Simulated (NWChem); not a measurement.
A series in which one site is exchanged, each optimised at PBE0/def2-SVP with NWChem, gas phase unless a solvent is named. All stand in one matching conformer (torsions within 35°), which need not be the lowest. This build's default masses of Se (78.918 u) and Br (79.917 u) are each other's, which moves their modes by up to 0.6 %. Some are not confirmed as minima by frequencies. def2 effective core potentials on Cd; no spin-orbit coupling.

A: C[S][Be][SH] (CH4BeS2; site = Be)
B: C[S][Cd][SH] (CH$_{4}$CdS$_{2}$; site = Cd)
C: C[S][Zn][SH] (CH4S2Zn; site = Zn)
D: CS[Se]S (CH4S2Se; site = Se)

Values for A:

dipole (D), PBE0/def2-SVP: 1.91
orbital gap (eV), PBE0/def2-SVP: 6.52
vertical ionisation energy, ΔSCF, PBE/def2-SVP (eV): 9.03

### Question
How do these values change for the other members?

### Answer
| change from A | B | C | D |
|---|---|---|---|
| dipole (D), PBE0/def2-SVP | -0.23 | -0.28 | -1.06 |
| orbital gap (eV), PBE0/def2-SVP | -1.06 | -0.56 | -0.91 |
| vertical ionisation energy, ΔSCF, PBE/def2-SVP (eV) | -0.69 | -0.59 | -0.46 |
